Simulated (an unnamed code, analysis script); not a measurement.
# Fixed-spin-moment curve of YCo4B

Wanted: E(M), the field that holds each moment, and the spin susceptibility of YCo4B.

Method: PBE, PAW set soft_2, in the unnamed code.

## (1) Set-up

The structure is hexagonal, space group P6/mmm (No. 191). Conventional cell: a = 5.020 Å, b = 5.020 Å, c = 6.893 Å, α = 90.00°, β = 90.00°, γ = 120.00°. Nearest to Y lie 6 B at 2.90 Å and 12 Co at 2.92 Å. Nearest to Y lie 18 Co at 2.90 to 3.18 Å. Nearest to Co lie 9 Co at 2.43 to 2.90 Å and 3 Y at 2.90 Å. Nearest to Co lie 2 B at 2.08 Å and 7 Co at 2.43 to 2.99 Å and 4 Y at 2.92 to 3.18 Å. B has 6 Co at 2.08 Å and 3 Y at 2.90 Å and 3 B at 2.90 Å nearest. Farther neighbours are not listed.

The cell of this run holds 12 atoms, 8 of them with a starting moment; values «a cell» refer to the cell of the run in question.

## (2) The collinear state

First a free collinear run, to see which state the typed moments lead to.

File input.yaml:

```yaml
crystal:
  lattice:
    - [5.02, 0.0, 0.0]
    - [-2.51, 4.347447527, 0.0]
    - [0.0, 0.0, 6.893]
  atoms:
    - { symbol: "Y", position: [0.0, 0.0, 0.5] }
    - { symbol: "Y", position: [0.0, 0.0, 0.0] }
    - { symbol: Co, position: [0.3333333333, 0.6666666667, 0.0], spin: 2.0 }
    - { symbol: Co, position: [0.6666666667, 0.3333333333, 0.0], spin: 2.0 }
    - { symbol: Co, position: [0.5, 0.0, 0.283], spin: 2.0 }
    - { symbol: Co, position: [0.5, 0.5, 0.283], spin: 2.0 }
    - { symbol: Co, position: [0.0, 0.5, 0.283], spin: 2.0 }
    - { symbol: Co, position: [0.0, 0.5, 0.717], spin: 2.0 }
    - { symbol: Co, position: [0.5, 0.5, 0.717], spin: 2.0 }
    - { symbol: Co, position: [0.5, 0.0, 0.717], spin: 2.0 }
    - { symbol: B, position: [0.3333333333, 0.6666666667, 0.5] }
    - { symbol: B, position: [0.6666666667, 0.3333333333, 0.5] }
magnetization:
  spin_polarized: true
kpoints:
  mp_grid: { grid: [8, 8, 6] }
hamiltonian:
  xc: pbe
scf:
  occupations: { method: fermi_dirac, width: 0.05 }
  max_iter: 120
  convergence: { dr2_threshold: 1.0e-08 }
output:
  write_density: true
  write_potential: true
  elf: true
  volumetric_format: npy
```

On the command line:

```bash
> dft run input.yaml --threads 1 --pin off --max-ram 2560MiB --backend cpu --events-out ev --progress --plain --runs-dir out
```

Numbers of over 12 decimals in the logs are rounded to 6 here.

Log:

```text
Engine: dft, aarch64-unknown-linux-gnu
Pseudopotentials: kind: paw
Pseudopotential: Y, paw, valence charge 11, recommended cutoff 420 eV (normal), Y.paw
Pseudopotential: Co, paw, valence charge 17, recommended cutoff 420 eV (normal), Co.paw
Pseudopotential: B, paw, valence charge 3, recommended cutoff 420 eV (normal), B.paw
Functional definition: PBE
  parameter kappa = 0.804
  parameter beta = 0.066725
  exchange = pbe_x(kappa = kappa, mu = beta*pi^2/3)
  correlation = pbe_c(beta = beta)
Crystal: 12 atoms, lattice volume = 150.434 Å³
Basis set: ecut = 420 eV, 2957 PW (Γ)
Bands: 108, of which v1, the nominal top of the filled ones, is band 82 counted from 1 (81 counted from 0)
Symmetry: 24 space group operations
Space group: P6/mmm (ITA 191), of the structure as read, at distance tolerance 5.3e-5 Å
Magnetic group: BNS 191.233 (UNI 1463), of the structure as read, at distance tolerance 5.3e-5 Å
k-points: 40 of 384
Non-local potential: Y, projectors of the file, l = 0: 3, l = 1: 2, l = 2: 2, l = 3: 1
Non-local potential: Co, projectors of the file, l = 0: 3, l = 1: 2, l = 2: 3, l = 3: 1
Non-local potential: B, projectors of the file, l = 0: 2, l = 1: 2, l = 2: 1
PAW form: soft (Blöchl's): semilocal exchange-correlation on the pseudo side does not see the compensation charge
PAW one-centre angular grid: Y, 590 points (default); XC on 64 Gauss nodes
PAW one-centre angular grid: Co, 590 points (default); XC on 64 Gauss nodes
PAW one-centre angular grid: B, 110 points (default); XC on 64 Gauss nodes
Initial density: superposition of atomic densities (chi_scale 0.1, normalization cell, long waves kept (reshape's long-wave potential 0.00 eV rms))
Starting moments: Σ|m| = 16 μB on 8 of 12 sites
Initial wavefunctions: pseudopotential atomic-orbital guess
Functional: x = pbe(κ = 0.804, μ = 0.219515), c = pbe(β = 0.066725)
SCF iter   1: F=—  HF=-49029.430863 eV  |F-HF|=—  |Δ(HF+E_count)|=         —  Δρ=1.53e-1 (↑1.53e-1 ↓7.47e-2)  dr2=4.80e1  dr2_m=5.53e0  M=10.526 μB ∫|m|=11.919 μB  β_m=0.30  ethr=3.10e-3  ⟨swp⟩=4.7  Hψ=25395  notcnv=0  defer=293
Mixer restart at iter 1: flushing history
preconditioner: auto → Kerker (q_TF=auto, 2.768 Å⁻¹)  [metal: Δε(μ)=0.003 eV  Ē_g=8.851 eV  σ=0.050 eV  W_gap=0.01  n_scr=54 (ndim 8)  ℏωp=29.7 eV  f_vac=0.000  D(μ)=12.89/eV (n_scr^D=170)]
spin=Collinear: Kerker preconditioning applied to the charge; magnetization (m = ρ↑ − ρ↓) channel mixes plain (no charge-response kernel on spin).
SCF iter   2: F=—  HF=-49015.109502 eV  |F-HF|=—  |Δ(HF+E_count)|=    1.43e1  Δρ=4.72e-2 (↑4.72e-2 ↓4.24e-2)  dr2=3.87e0  dr2_m=2.35e0  M=10.370 μB ∫|m|=11.977 μB  β_m=0.35  ethr=3.10e-3  ⟨swp⟩=2.7  Hψ=18096  notcnv=0  defer=883
SCF iter   3: F=—  HF=-49017.010108 eV  |F-HF|=—  |Δ(HF+E_count)|=    1.90e0  Δρ=4.25e-2 (↑2.72e-2 ↓4.25e-2)  dr2=1.44e0  dr2_m=1.53e0  M=9.507 μB ∫|m|=11.291 μB  β_m=0.67  ethr=2.36e-3  ⟨swp⟩=2.0  Hψ=10846  notcnv=0  defer=919
SCF iter   4: F=—  HF=-49021.674347 eV  |F-HF|=—  |Δ(HF+E_count)|=    4.66e0  Δρ=4.36e-2 (↑7.21e-3 ↓4.36e-2)  dr2=3.16e0  dr2_m=5.99e-1  M=7.698 μB ∫|m|=9.716 μB  β_m=0.33  ethr=8.76e-4  ⟨swp⟩=2.2  Hψ=12922  notcnv=0  defer=918
SCF iter   5: F=—  HF=-49022.092430 eV  |F-HF|=—  |Δ(HF+E_count)|=   4.18e-1  Δρ=1.91e-2 (↑1.91e-2 ↓1.41e-2)  dr2=8.51e-1  dr2_m=5.28e-2  M=7.474 μB ∫|m|=9.402 μB  β_m=0.53  ethr=8.76e-4  ⟨swp⟩=2.3  Hψ=15904  notcnv=0  defer=1021
SCF iter   6: F=—  HF=-49021.909320 eV  |F-HF|=—  |Δ(HF+E_count)|=   1.83e-1  Δρ=1.44e-2 (↑6.34e-3 ↓1.44e-2)  dr2=2.93e-1  dr2_m=3.09e-2  M=7.200 μB ∫|m|=9.128 μB  β_m=0.77  ethr=5.19e-4  ⟨swp⟩=2.2  Hψ=14900  notcnv=0  defer=1050
SCF iter   7: F=—  HF=-49021.982521 eV  |F-HF|=—  |Δ(HF+E_count)|=   7.32e-2  Δρ=8.30e-3 (↑1.76e-3 ↓8.30e-3)  dr2=1.16e-1  dr2_m=2.68e-2  M=7.408 μB ∫|m|=9.423 μB  β_m=0.70  ethr=1.78e-4  ⟨swp⟩=2.0  Hψ=17101  notcnv=0  defer=1042
SCF iter   8: F=—  HF=-49021.980277 eV  |F-HF|=—  |Δ(HF+E_count)|=   2.24e-3  Δρ=2.40e-3 (↑6.13e-4 ↓2.40e-3)  dr2=9.00e-3  dr2_m=2.37e-3  M=7.382 μB ∫|m|=9.411 μB  β_m=0.84  ethr=7.10e-5  ⟨swp⟩=2.0  Hψ=11208  notcnv=0  defer=1041
SCF iter   9: F=—  HF=-49021.979914 eV  |F-HF|=—  |Δ(HF+E_count)|=   3.63e-4  Δρ=5.30e-4 (↑1.47e-4 ↓5.30e-4)  dr2=5.02e-4  dr2_m=6.97e-5  M=7.368 μB ∫|m|=9.403 μB  β_m=0.92  ethr=5.49e-6  ⟨swp⟩=2.0  Hψ=11565  notcnv=0  defer=1041
SCF iter  10: F=—  HF=-49021.979962 eV  |F-HF|=—  |Δ(HF+E_count)|=   4.71e-5  Δρ=4.51e-4 (↑9.99e-5 ↓4.51e-4)  dr2=3.19e-4  dr2_m=4.96e-5  M=7.369 μB ∫|m|=9.408 μB  β_m=0.90  ethr=3.06e-7  ⟨swp⟩=1.7  Hψ=9800  notcnv=0  defer=1041
SCF iter  11: F=—  HF=-49021.979940 eV  |F-HF|=—  |Δ(HF+E_count)|=   2.12e-5  Δρ=1.43e-4 (↑1.03e-4 ↓1.43e-4)  dr2=3.08e-5  dr2_m=1.11e-5  M=7.369 μB ∫|m|=9.410 μB  β_m=0.95  ethr=1.95e-7  ⟨swp⟩=2.0  Hψ=13740  notcnv=0  defer=1041
SCF iter  12: F=—  HF=-49021.979942 eV  |F-HF|=—  |Δ(HF+E_count)|=   1.53e-6  Δρ=9.60e-5 (↑3.98e-5 ↓9.60e-5)  dr2=1.69e-5  dr2_m=3.23e-6  M=7.370 μB ∫|m|=9.412 μB  β_m=0.97  ethr=1.88e-8  ⟨swp⟩=1.3  Hψ=8740  notcnv=0  defer=1041
SCF iter  13: F=—  HF=-49021.979941 eV  |F-HF|=—  |Δ(HF+E_count)|=   4.88e-7  Δρ=2.07e-5 (↑2.07e-5 ↓1.98e-5)  dr2=2.07e-6  dr2_m=1.61e-8  M=7.371 μB ∫|m|=9.413 μB  β_m=0.95  ethr=1.03e-8  ⟨swp⟩=2.0  Hψ=10478  notcnv=0  defer=1041
SCF iter  14: F=—  HF=-49021.979941 eV  |F-HF|=—  |Δ(HF+E_count)|=   7.96e-8  Δρ=5.10e-6 (↑3.62e-6 ↓5.10e-6)  dr2=8.00e-8  dr2_m=1.46e-9  M=7.371 μB ∫|m|=9.413 μB  β_m=0.98  ethr=1.26e-9  ⟨swp⟩=2.0  Hψ=11252  notcnv=0  defer=1041
SCF iter  15: F=—  HF=-49021.979941 eV  |F-HF|=—  |Δ(HF+E_count)|=   1.96e-9  Δρ=1.22e-6 (↑9.53e-7 ↓1.22e-6)  dr2=3.47e-9  dr2_m=7.08e-10  M=7.371 μB ∫|m|=9.413 μB  β_m=0.99  ethr=4.88e-11  ⟨swp⟩=2.0  Hψ=11241  notcnv=0  defer=1041
SCF iter  16: F=—  HF=-49021.979941 eV  |F-HF|=—  |Δ(HF+E_count)|=  6.11e-10  Δρ=2.91e-6 (↑3.90e-7 ↓2.91e-6)  dr2=1.67e-8  dr2_m=2.30e-9  M=7.371 μB ∫|m|=9.413 μB  β_m=0.99  ethr=2.12e-12  ⟨swp⟩=2.0  Hψ=11451  notcnv=0  defer=1041
SCF iter  17: F=—  HF=-49021.979941 eV  |F-HF|=—  |Δ(HF+E_count)|=  1.31e-10  Δρ=2.23e-6 (↑4.10e-7 ↓2.23e-6)  dr2=1.00e-8  dr2_m=1.28e-9  M=7.371 μB ∫|m|=9.413 μB  β_m=0.97  ethr=2.12e-12  ⟨swp⟩=1.5  Hψ=9053  notcnv=0  defer=1041
SCF iter  18: F=-49021.979941 eV  HF=-49021.979941 eV  |F-HF|=2.91e-11  |Δ(HF+E_count)|=  2.33e-10  Δρ=9.25e-8 (↑5.03e-8 ↓9.25e-8)  dr2=3.15e-11  dr2_m=1.34e-12  M=7.371 μB ∫|m|=9.413 μB  ethr=2.12e-12  ⟨swp⟩=8.0  Hψ=22642  notcnv=0
SCF 1 converged in 18 iterations: F = -49021.979941 eV  dr2 = 3.15e-11
  greatest PAW one-centre occupation: 1.001 electrons in one spin orbital (limit 2), on the Co atom at site 3 (counted from 0), in its partial waves of l = 1
SCF converged after 18 iterations
Magnetization: 7.3710 μB (85.6855 up, 78.3145 down)
Absolute magnetization: 9.4145 μB (∫|ρ↑−ρ↓|, with the PAW one-centre terms)
Spin contamination: 0.3074 ħ² per cell (⟨S²⟩ above its minimum at these occupations)
Per-site moments (μB) at R_I (Å): [(-0.123013, 1.195548), (-0.121623, 1.195548), (1.634672, 1.002412), (1.634672, 1.002412), (0.829251, 0.859089), (0.829251, 0.859089), (0.829251, 0.859089), (0.829251, 0.859089), (0.829251, 0.859089), (0.829251, 0.859089), (-0.048457, 0.859089), (-0.048457, 0.859089)]
Free energy (F): -49021.979941 eV
Harris-Foulkes:  -49021.979941 eV  (|F-HF|=2.91e-11)
Internal energy: -49021.854919 eV  (E = F + TS)
E sigma→0 (E₀):  -49021.917430 eV
Entropy (-TS):   -0.125022 eV (-10.418 meV/atom)
Fermi energy:    15.769966 eV
--- Per-component energies (eV) ---
  E_band       = -2364.645377
  E_kinetic    = 4348.249974
  E_local      = -28815.937122  (includes V_loc(G=0)·N_el)
  E_nonlocal   = 3750.281199
  E_hartree    = 12248.863992
  E_xc         = -1687.496077
  E_vxc        = -2122.028921  (∫ρ·V_xc dr)
  E_paw        = -17928.809703  (= ΣΔE_a)
  E_vpaw       = -4022.939018  (= ΣTr[D̂ρ^β])
  E_aug_tail   = 0.000693  (compensation charges beyond the density's cutoff)
  E_ewald      = -20937.007875
  E_smearing   = -0.125022  (= −TS)
  E_closure    = -0.000000  (closes the sum)
  Σ components = -49021.979941   (vs F -49021.979941, Δ=0.00e0)
--- Band table (eV; the first three rows and the last of 80) ---
  k-point 0 ↑: bands = [... 78 lower, 14.9734, 15.0271, 15.2423, 15.2423, 15.2545, 15.3341, 15.3341, 15.7897, ... 22 higher]
  k-point 1 ↑: bands = [... 78 lower, 14.9326, 14.9326, 14.9515, 14.9515, 15.4376, 15.7698, 15.7698, 15.7897, ... 22 higher]
  k-point 2 ↑: bands = [... 78 lower, 14.8692, 14.8819, 14.9022, 14.9022, 15.5954, 15.7898, 15.7958, 16.2147, ... 22 higher]
  k-point 39 ↓: bands = [... 78 lower, 15.8101, 15.8236, 15.8456, 15.9547, 16.0113, 16.1175, 16.1526, 16.3188, ... 22 higher]
```

It took 2.7 min on 1 thread of Arm Neoverse V2, shared host; peak memory 1.1 GiB.

Reading the cycles: dr2 is the Hartree energy of the density residual (eV), the measure of convergence; HF is the Harris–Foulkes estimate of the energy, which meets the free energy F at convergence.

Spin moment in the atom's sphere by atom:

| atom | spin moment in the atom's sphere (μB) |
| --- | --- |
| Y1 | -0.12 |
| Y2 | -0.12 |
| Co3 | 1.63 |
| Co4 | 1.63 |
| Co5 | 0.83 |
| Co6 | 0.83 |
| Co7 | 0.83 |
| Co8 | 0.83 |
| Co9 | 0.83 |
| Co10 | 0.83 |
| B11 | -0.05 |
| B12 | -0.05 |

Tables count atoms from 1; parts of the log count from 0.

The run ends ferromagnetic on the main sites, with smaller opposed moments on others, with a net moment of 7.37 μB a cell. Only this order was typed.

Spin density in the ac plane at fractional y = 0.000, with atoms of Y and Co within 0.2 Å of it.

Ten even steps from '_' (0.0 e/Å³) to '@' (2.7 e/Å³), each cell a mean:
```
____________________________
____________________________
____________________________
______________..____________
____________--**..__________
____________==%%::__________
____________....____________
____________________________
____________________________
____________________________
____________________________
____________________________
____________::==..__________
____________++@@::__________
____________..--____________
____________________________
____________________________
____________________________
____________________________
```
Columns run along a (5.0 Å), rows up along c (6.9 Å). Atoms in or near the plane, at fractional coordinates: Y at (0.00, 0.50), Y at (0.00, 0.00), Co at (0.50, 0.28), Co at (0.50, 0.72).

Valence density in the ac plane at fractional y = 0.000, with atoms of Y and Co within 0.2 Å of it. It is the smooth field of the valence electrons, not physical close to the nuclei.

Values in e/Å³, 19 rows by 14 columns, each cell a mean:
```
 4  3  1  0  0  0  0  0  0  0  0  1  2  3
 2  1  1  0  0  0  0  0  0  0  0  0  1  2
 1  0  0  0  0  0  1  1  0  0  0  0  0  0
 0  0  0  0  0  1  4  5  2  1  0  0  0  0
 0  0  0  0  0  3 18 30  9  1  0  0  0  0
 0  0  0  0  0  3 23 38 10  1  0  0  0  0
 1  0  0  0  0  1  5  7  3  1  0  0  0  1
 2  2  1  0  0  0  1  1  1  0  0  0  1  2
 4  3  1  0  0  0  0  0  0  0  0  1  2  3
 3  3  1  0  0  0  0  0  0  0  0  1  2  4
 3  2  1  0  0  0  0  0  0  0  0  0  1  3
 1  1  0  0  0  1  2  3  1  0  0  0  1  1
 0  0  0  0  0  2 13 22  7  1  0  0  0  0
 0  0  0  0  1  4 25 43 11  1  0  0  0  0
 0  0  0  0  0  2  8 13  4  1  0  0  0  0
 0  0  0  0  0  0  1  2  1  0  0  0  0  0
 1  1  0  0  0  0  0  0  0  0  0  0  1  1
 3  2  1  0  0  0  0  0  0  0  0  0  1  3
 3  3  1  0  0  0  0  0  0  0  0  1  2  4
```
Columns run along a (5.0 Å), rows up along c (6.9 Å). Atoms in or near the plane, at fractional coordinates: Y at (0.00, 0.50), Y at (0.00, 0.00), Co at (0.50, 0.28), Co at (0.50, 0.72).

ELF in the ac plane at fractional y = 0.000, with atoms of Y and Co within 0.2 Å of it. It is the smooth field of the valence electrons, not physical close to the nuclei.

Values, 19 rows by 14 columns, each cell a mean:
```
0.67 0.83 0.67 0.20 0.20 0.34 0.35 0.35 0.36 0.29 0.14 0.38 0.81 0.76
0.83 0.76 0.40 0.14 0.25 0.35 0.32 0.31 0.34 0.32 0.18 0.19 0.60 0.82
0.46 0.31 0.14 0.18 0.27 0.23 0.19 0.18 0.20 0.26 0.24 0.13 0.20 0.40
0.09 0.10 0.18 0.27 0.22 0.21 0.37 0.44 0.28 0.20 0.26 0.24 0.13 0.09
0.08 0.14 0.28 0.31 0.21 0.34 0.80 0.91 0.58 0.23 0.25 0.33 0.22 0.10
0.07 0.10 0.20 0.29 0.22 0.37 0.86 0.96 0.64 0.25 0.25 0.27 0.15 0.08
0.45 0.31 0.15 0.20 0.22 0.24 0.45 0.55 0.33 0.21 0.23 0.16 0.20 0.40
0.82 0.78 0.42 0.14 0.20 0.19 0.17 0.17 0.18 0.21 0.16 0.21 0.63 0.82
0.64 0.82 0.67 0.18 0.16 0.26 0.27 0.27 0.27 0.23 0.12 0.37 0.81 0.75
0.51 0.80 0.71 0.20 0.15 0.28 0.32 0.33 0.31 0.23 0.11 0.41 0.83 0.68
0.79 0.83 0.56 0.15 0.18 0.22 0.19 0.18 0.21 0.22 0.14 0.29 0.75 0.82
0.71 0.57 0.25 0.16 0.22 0.20 0.26 0.30 0.22 0.20 0.20 0.16 0.39 0.66
0.16 0.12 0.15 0.25 0.22 0.32 0.72 0.85 0.52 0.23 0.25 0.21 0.12 0.14
0.07 0.13 0.27 0.31 0.21 0.38 0.88 0.97 0.67 0.25 0.25 0.32 0.20 0.09
0.07 0.12 0.24 0.30 0.21 0.26 0.57 0.69 0.42 0.20 0.26 0.30 0.18 0.09
0.23 0.15 0.13 0.22 0.25 0.19 0.21 0.23 0.19 0.22 0.26 0.17 0.12 0.19
0.74 0.59 0.25 0.14 0.27 0.30 0.25 0.24 0.27 0.31 0.21 0.14 0.40 0.69
0.80 0.83 0.57 0.16 0.22 0.35 0.36 0.35 0.36 0.31 0.15 0.30 0.76 0.83
0.48 0.79 0.72 0.22 0.18 0.33 0.34 0.33 0.34 0.27 0.14 0.44 0.83 0.66
```
Columns run along a (5.0 Å), rows up along c (6.9 Å). Atoms in or near the plane, at fractional coordinates: Y at (0.00, 0.50), Y at (0.00, 0.00), Co at (0.50, 0.28), Co at (0.50, 0.72).

## (3) Denser mesh

Levels at the Fermi energy are partly filled, so moments and energy differences can hang on the k-mesh, and the state is solved again on a denser one.

File input.yaml:

```yaml
crystal:
  lattice:
    - [5.02, 0.0, 0.0]
    - [-2.51, 4.347447527, 0.0]
    - [0.0, 0.0, 6.893]
  atoms:
    - { symbol: "Y", position: [0.0, 0.0, 0.5] }
    - { symbol: "Y", position: [0.0, 0.0, 0.0] }
    - { symbol: Co, position: [0.3333333333, 0.6666666667, 0.0], spin: 1.63 }
    - { symbol: Co, position: [0.6666666667, 0.3333333333, 0.0], spin: 1.63 }
    - { symbol: Co, position: [0.5, 0.0, 0.283], spin: 0.83 }
    - { symbol: Co, position: [0.5, 0.5, 0.283], spin: 0.83 }
    - { symbol: Co, position: [0.0, 0.5, 0.283], spin: 0.83 }
    - { symbol: Co, position: [0.0, 0.5, 0.717], spin: 0.83 }
    - { symbol: Co, position: [0.5, 0.5, 0.717], spin: 0.83 }
    - { symbol: Co, position: [0.5, 0.0, 0.717], spin: 0.83 }
    - { symbol: B, position: [0.3333333333, 0.6666666667, 0.5] }
    - { symbol: B, position: [0.6666666667, 0.3333333333, 0.5] }
magnetization:
  spin_polarized: true
kpoints:
  mp_grid: { grid: [9, 9, 6] }
hamiltonian:
  xc: pbe
scf:
  occupations: { method: fermi_dirac, width: 0.05 }
  max_iter: 120
  convergence: { dr2_threshold: 1.0e-08 }
basis:
  ecutwfc: 420.0
checkpoint:
  read: start
  write: ck
  compress: false
  write_wavefunctions: false
  write_every: 100000
```

On the command line:

```bash
> dft run input.yaml --threads 2 --pin off --max-ram 5120MiB --backend cpu --events-out ev --progress --plain --runs-dir out
```

Log:

```text
[...]
Free energy (F): -49021.980204 eV
[...]
Internal energy: -49021.854550 eV  (E = F + TS)
E sigma→0 (E₀):  -49021.917377 eV
Entropy (-TS):   -0.125655 eV (-10.471 meV/atom)
Fermi energy:    15.769737 eV
[...]
[key lines of the parts left out:]
SCF converged after 11 iterations
Magnetization: 7.4094 μB (85.7047 up, 78.2953 down)
```

It took 52 s on 2 threads; peak memory 1.3 GiB; 1.7 min of CPU time.

Spin moment in the atom's sphere by atom:

| atom | spin moment in the atom's sphere (μB) |
| --- | --- |
| Y1 | -0.12 |
| Y2 | -0.12 |
| Co3 | 1.63 |
| Co4 | 1.63 |
| Co5 | 0.84 |
| Co6 | 0.84 |
| Co7 | 0.84 |
| Co8 | 0.84 |
| Co9 | 0.84 |
| Co10 | 0.84 |
| B11 | -0.05 |
| B12 | -0.05 |

The run ends ferromagnetic on the main sites, with smaller opposed moments on others, with a net moment of 7.41 μB a cell, against 7.37 μB on the first mesh.

## (4) Without spin

The state without spin is the zero of E(M).

input.yaml, the sections that differ from step 3:

```yaml
crystal:
  lattice:
    - [5.02, 0.0, 0.0]
    - [-2.51, 4.347447527, 0.0]
    - [0.0, 0.0, 6.893]
  atoms:
    - { symbol: "Y", position: [0.0, 0.0, 0.5] }
    - { symbol: "Y", position: [0.0, 0.0, 0.0] }
    - { symbol: Co, position: [0.3333333333, 0.6666666667, 0.0] }
    - { symbol: Co, position: [0.6666666667, 0.3333333333, 0.0] }
    - { symbol: Co, position: [0.5, 0.0, 0.283] }
    - { symbol: Co, position: [0.5, 0.5, 0.283] }
    - { symbol: Co, position: [0.0, 0.5, 0.283] }
    - { symbol: Co, position: [0.0, 0.5, 0.717] }
    - { symbol: Co, position: [0.5, 0.5, 0.717] }
    - { symbol: Co, position: [0.5, 0.0, 0.717] }
    - { symbol: B, position: [0.3333333333, 0.6666666667, 0.5] }
    - { symbol: B, position: [0.6666666667, 0.3333333333, 0.5] }
# kpoints, hamiltonian, scf, basis: as in step 3
# magnetization: removed
# checkpoint: removed
```

On the command line:

```bash
> dft run input.yaml --threads 1 --pin off --max-ram 2560MiB --backend cpu --events-out ev --progress --plain --runs-dir out
```

Log:

```text
[...]
Crystal: 12 atoms, lattice volume = 150.434 Å³
Basis set: ecut = 420 eV, 2957 PW (Γ)
Bands: 98, of which v1, the nominal top of the filled ones, is band 82 counted from 1 (81 counted from 0)
Symmetry: 24 space group operations
[...]
k-points: 48 of 486
[...]
SCF iter   1: F=—  HF=-49021.470955 eV  |F-HF|=—  |Δ(HF+E_count)|=         —  Δρ=8.81e-3  dr2=3.42e-2  ethr=1.77e-3  ⟨swp⟩=5.4  Hψ=15449  notcnv=0  defer=70
[...]
SCF iter  10: F=-49021.463075 eV  HF=-49021.463075 eV  |F-HF|=1.89e-10  |Δ(HF+E_count)|=  8.80e-10  Δρ=4.68e-7  dr2=2.25e-10  ethr=6.10e-12  ⟨swp⟩=2.0  Hψ=8850  notcnv=0
SCF 1 converged in 10 iterations: F = -49021.463075 eV  dr2 = 2.25e-10
[...]
SCF converged after 10 iterations
Free energy (F): -49021.463075 eV
[...]
Internal energy: -49021.312237 eV  (E = F + TS)
E sigma→0 (E₀):  -49021.387656 eV
Entropy (-TS):   -0.150838 eV (-12.570 meV/atom)
Fermi energy:    15.604608 eV
[...]
```

Elapsed: 32 s, on 1 thread; peak memory 0.73 GiB.

The free collinear run lies 517 meV below it.

(Part 1 of 3 ends here.)

[Logs and program files are shortened in this print: banners, set-up blocks, solver, clock and traceback lines can be left out without a mark of their own.]

[Logs are printed without paths, hosts, clocks, repeated set-up lines and the standing remarks that a program may print on its own settings, such as how far it seeks lower states.]

[Hosts, paths, dates, database ids (printed as entryN), source tags and the programs' standing remarks are cut or masked in the printed files.]
